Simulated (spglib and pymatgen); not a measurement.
Film: LuAl3, Pm-3m (No. 221), a = b = c = 4.1685 Å, α = β = γ = 90.00°.

Substrate: SrTiO3, Pm-3m (No. 221), a = b = c = 3.9127 Å, α = β = γ = 90.00°; face (001).

Question: Find a small coincidence cell for low-index faces of LuAl3 on SrTiO3 (001), and its misfit.

Answer: Several could match; the one computed here: lattice matching after Zur and McGill, cells up to 250 Å², about 3 % in length and 1 % in angle, strain as put on the film; geometry alone, chemistry at the interface ignored.

```json
[
 {"film face": "(001)", "film meshes": "8", "substrate meshes": "9", "area (Å²)": "137.8", "side 1 (Å)": "11.74", "side 2 (Å)": "11.74", "angle (°)": "90.0", "strain 1 (%)": "-0.4", "strain 2 (%)": "-0.4"},
 {"film face": "(110)", "film meshes": "none", "substrate meshes": "–", "area (Å²)": "–", "side 1 (Å)": "–", "side 2 (Å)": "–", "angle (°)": "–", "strain 1 (%)": "–", "strain 2 (%)": "–"},
 {"film face": "(111)", "film meshes": "none", "substrate meshes": "–", "area (Å²)": "–", "side 1 (Å)": "–", "side 2 (Å)": "–", "angle (°)": "–", "strain 1 (%)": "–", "strain 2 (%)": "–"},
 {"film face": "(211)", "film meshes": "none", "substrate meshes": "–", "area (Å²)": "–", "side 1 (Å)": "–", "side 2 (Å)": "–", "angle (°)": "–", "strain 1 (%)": "–", "strain 2 (%)": "–"}
]
```

SrTiO3: Coordinates from mp-5229 of the Materials Project (computed, not measured).

The structure is the DFT-relaxed one (GGA, GGA+U or r2SCAN) of Materials Project entry mp-2805. Worked out with spglib and pymatgen to 0.01 Å.
